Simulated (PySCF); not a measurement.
CH₅NSe (SMILES C[Se]N), singlet, geometry from GFN2-xTB, atoms displaced at random by about 0.03 Å a coordinate; DF-HF/STO-3G, gradient run with PySCF.

Here is a job for PySCF.
```python
from pyscf import gto, scf

mol = gto.Mole()
mol.atom = '''
    Se    0.18450440   -0.06226417    0.40476569
    C     0.10022057    1.57556622   -0.65494008
    H    -0.92329953    1.86310945   -0.82206338
    H     0.60133779    1.38884144   -1.65098364
    H     0.68672270    2.34695763   -0.11449987
    N    -0.75470403   -1.37231232   -0.69949531
    H    -0.33143776   -1.39761214   -1.52505497
    H    -1.70307085   -0.96557202   -0.84608186
'''
mol.basis = 'sto-3g'
mol.verbose = 3
mol.build()

mf = scf.RHF(mol)
mf = mf.density_fit(auxbasis='def2-universal-jkfit')
mf.kernel()
g = mf.nuc_grad_method()
grad = g.kernel()
```

Output, abridged:

```
converged SCF energy = -2467.5632239478
--------------- DFRHF gradients ---------------
         x                y                z
0 Se     0.0143737024     0.0272865660     0.0160779773
1 C    -0.0362244044     0.0216915024     0.0246287638
2 H     0.0058254835    -0.0106619589     0.0000284053
3 H     0.0174631676    -0.0111657571    -0.0298957653
4 H     0.0173858411     0.0125567607     0.0099846655
5 N     0.0582290071    -0.0514168893    -0.1645259235
6 H    -0.0682276208     0.0029798616     0.1392479708
7 H    -0.0088251765     0.0087299145     0.0044539061
----------------------------------------------
```
